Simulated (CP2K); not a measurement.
Two runs for the C K edge of methoxyacetylene. Run A: CP2K XAS_TDP, all-electron GAPW, PBEh(45%), aug-cc-pVDZ, TDA, no relativity. Run B differs in one setting.

First lines with a strength over 0.0015. A:

| atom | energy (eV) | states | strength, one atom |
| --- | --- | --- | --- |
| C1 (bonded to C and H) | 282.27 | 1 | 0.0461 |
|  | 282.99 | 1 | 0.0416 |
|  | 284.51 | 1 | 0.0098 |
|  | 284.99 | 1 | 0.0030 |
|  | 285.22 | 1 | 0.0026 |
| C2 (bonded to C and O) | 283.83 | 1 | 0.0567 |
|  | 284.19 | 1 | 0.0623 |
|  | 285.22 | 1 | 0.0069 |
|  | 286.36 | 1 | 0.0018 |
|  | 288.33 | 1 | 0.0021 |
| C4 (bonded to O and 3 H) | 284.46 | 1 | 0.0508 |
|  | 286.34 | 1 | 0.0268 |
|  | 286.39 | 1 | 0.0279 |
|  | 287.29 | 1 | 0.0074 |
|  | 287.67 | 1 | 0.0026 |

B:

| atom | energy (eV) | states | strength, one atom |
| --- | --- | --- | --- |
| C1 (bonded to C and H) | 286.28 | 1 | 0.0550 |
|  | 287.05 | 1 | 0.0506 |
|  | 288.71 | 1 | 0.0035 |
|  | 289.37 | 1 | 0.0129 |
|  | 290.15 | 1 | 0.0035 |
| C2 (bonded to C and O) | 287.78 | 1 | 0.0653 |
|  | 288.04 | 1 | 0.0710 |
|  | 289.90 | 1 | 0.0117 |
|  | 293.50 | 1 | 0.0024 |
|  | 294.04 | 1 | 0.0019 |
| C4 (bonded to O and 3 H) | 288.41 | 1 | 0.0653 |
|  | 290.84 | 1 | 0.0413 |
|  | 290.89 | 1 | 0.0424 |
|  | 292.40 | 1 | 0.0087 |
|  | 292.84 | 2 | 0.0052 |

Q: Which was it: the functional, scalar relativity switched on, the basis, GW2X switched on?

The functional (functional from PBEh(45%) to PBEh(60%); the lines alone don't name the new value). A functional moves all lines by electronvolts and changes their spacings and strengths. Against PBEh(45%) in aug-cc-pVDZ, the leading lines move by +4.01 eV (C1, to 286.28), +3.95 eV (C2, to 287.78) and +3.95 eV (C4, to 288.41); the strength of C1's goes from 0.0461 to 0.0550. The next line of C1 over the strength cut lies 0.77 eV higher, against 0.72.

Wall times in the study that this comes from, which may hold more runs than are used here (CP2K, core-level spectrum, C3H4O, 8 atoms, basis aug-cc-pVDZ), all on 2 threads of Arm Neoverse V1, shared host:

| level | wall time |
| --- | --- |
| PBEh(45%), all-electron | 70 s |
| PBEh(60%), all-electron | 61 s |

[Hosts, paths, dates, database ids (printed as entryN), source tags and the programs' standing remarks are cut or masked in the printed files.]
